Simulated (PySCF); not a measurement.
From computed data to an observable: oscillator strength and radiative lifetime

C3H5NO, SMILES N#CCCO.

Geometry optimised at PBE0-D3(BJ)/def2-SVP. The values are those of a single conformer.

TDDFT-LC-ωPBE/def2-SVPD (PySCF 2.14.0) puts the first singlet state with f over 0.02 at 9.51 eV (vertical), with the transition dipole (0.023, 0.310, 0.142) in atomic units.

Find the oscillator strength, the wavelength and the radiative lifetime that this transition would have in vacuum if emission retraced absorption.


|μ|² = 0.1168 au, so |μ| = 0.87 D. ΔE = 9.51/27.211 = 0.3495 hartree. f = (2/3) ΔE |μ|² = 0.027 (the program prints 0.027).
λ = 1239.84/9.51 = 130 nm; ν = 76703 cm⁻¹.
Einstein's coefficient A = 0.6670 ν² f s⁻¹ (ν in cm⁻¹) = 1.1e8 s⁻¹, so τ = 1/A = 9.4 ns. This state is S7; the lower singlets have f = 0.001, 0.005, 0.006, 0.002, 0.003, 0.017. The figure is the radiative limit of this one transition; relaxation, internal conversion, crossing to triplets and a medium change what is measured.
